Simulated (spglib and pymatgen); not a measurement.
## Nd3MnBi5: a form to analyse

```
CELL_PARAMETERS angstrom
      9.67834     0.00000     0.00000
     -4.83917     8.38169     0.00000
      0.00000     0.00000     6.51115
ATOMIC_POSITIONS crystal
  Nd 0.37926 0.37926 0.25000
  Nd 0.62074 0.62074 0.75000
  Nd 0.00000 0.37926 0.75000
  Nd 0.00000 0.62074 0.25000
  Nd 0.62074 0.00000 0.25000
  Nd 0.37926 0.00000 0.75000
  Mn 0.00000 0.00000 0.50000
  Mn 0.00000 0.00000 0.00000
  Bi 0.33333 0.66667 0.50000
  Bi 0.66667 0.33333 0.50000
  Bi 0.66667 0.33333 0.00000
  Bi 0.33333 0.66667 0.00000
  Bi 0.00000 0.74534 0.75000
  Bi 0.00000 0.25466 0.25000
  Bi 0.25466 0.00000 0.25000
  Bi 0.74534 0.00000 0.75000
  Bi 0.25466 0.25466 0.75000
  Bi 0.74534 0.74534 0.25000
```

Q: Give the reciprocal lattice vectors (with 2π) and the volume of the Brillouin zone.

A: rows in 1/Å:
```
0.6492  0.3748  0.0000
0.0000  0.7496  0.0000
0.0000  0.0000  0.9650
```

Zone volume 0.4696 Å⁻³.

Q: How many irreducible k-points remain of a Γ-centred 3×3×4 mesh, with time reversal?

A: 9 of 36.

Q: Give a standard band path and its points in this reciprocal basis.

A: This is not unique; one that fits is the path of Hinuma et al. (seekpath, lattice type hP2): Γ–M, M–K, K–Γ, Γ–A, A–L, L–H, H–A, L–M, H–K.

```csv
point,k1,k2,k3
Γ,0.0000,0.0000,0.0000
M,0.5000,0.0000,0.0000
K,0.3333,0.3333,0.0000
A,0.0000,0.0000,0.5000
L,0.5000,0.0000,0.5000
H,0.3333,0.3333,0.5000
```

Structure: Materials Project mp-569606, relaxed with DFT. By spglib and pymatgen, symprec 0.01 Å.
